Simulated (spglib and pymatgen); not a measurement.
## K$_{4}$Mg(MoO$_{4}$)$_{3}$: one structure

Space group P-1 (No. 2); a = 7.998 Å, b = 10.077 Å, c = 10.157 Å, α = 92.97°, β = 106.52°, γ = 106.77°

```csv
atom,site,symmetry,x,y,z
K,1g,-1,0.0000,0.5000,0.5000
K,2i,1,0.2172,0.2606,0.7247
K,2i,1,0.2514,0.9722,0.0250
K,2i,1,0.6440,0.0678,0.3868
K,1h,-1,0.5000,0.5000,0.5000
Mg,2i,1,0.1684,0.3731,0.0547
Mo,2i,1,0.2310,0.6825,0.2395
Mo,2i,1,0.1234,0.1403,0.3162
Mo,2i,1,0.6163,0.3494,0.1102
O,2i,1,0.2130,0.7155,0.4079
O,2i,1,0.1665,0.2848,0.4462
O,2i,1,0.4418,0.8013,0.2331
O,2i,1,0.1176,0.1927,0.1454
O,2i,1,0.2353,0.5024,0.2320
O,2i,1,0.2986,0.0599,0.3691
O,2i,1,0.9051,0.0132,0.2949
O,2i,1,0.3874,0.3459,0.0085
O,2i,1,0.7853,0.4262,0.0259
O,2i,1,0.6072,0.1725,0.1300
O,2i,1,0.6804,0.4483,0.2781
O,2i,1,0.0357,0.7199,0.1214
```

With the formal charges K +1, Mg +2, Mo +6, O -2, give the electrostatic site potentials and the Ewald energy per formula unit.

Ewald energy -878.82 eV per K4Mg(MoO4)3 (-84793 kJ/mol). Potentials: K (1g) -13.01 V, K (2i at 0.217, 0.261, 0.725) -12.52 V, K (2i at 0.251, 0.972, 0.025) -10.85 V, K (2i at 0.644, 0.068, 0.387) -14.41 V, K (1h) -11.17 V, Mg (2i) -24.93 V, Mo (2i at 0.231, 0.683, 0.239) -57.11 V, Mo (2i at 0.123, 0.140, 0.316) -57.33 V, Mo (2i at 0.616, 0.349, 0.110) -55.81 V, O (2i at 0.213, 0.716, 0.408) 24.89 V, O (2i at 0.166, 0.285, 0.446) 25.14 V, O (2i at 0.442, 0.801, 0.233) 25.48 V, O (2i at 0.118, 0.193, 0.145) 27.00 V, O (2i at 0.235, 0.502, 0.232) 27.67 V, O (2i at 0.299, 0.060, 0.369) 25.33 V, O (2i at 0.905, 0.013, 0.295) 25.11 V, O (2i at 0.387, 0.346, 0.008) 28.44 V, O (2i at 0.785, 0.426, 0.026) 29.88 V, O (2i at 0.607, 0.173, 0.130) 26.03 V, O (2i at 0.680, 0.448, 0.278) 26.22 V, O (2i at 0.036, 0.720, 0.121) 27.02 V (zero of potential: the cell average). This is the point-charge term alone, without repulsion, polarisation or covalency.

Coordinates from mp-1211857 of the Materials Project (computed, not measured). Worked out with spglib and pymatgen to 0.01 Å.
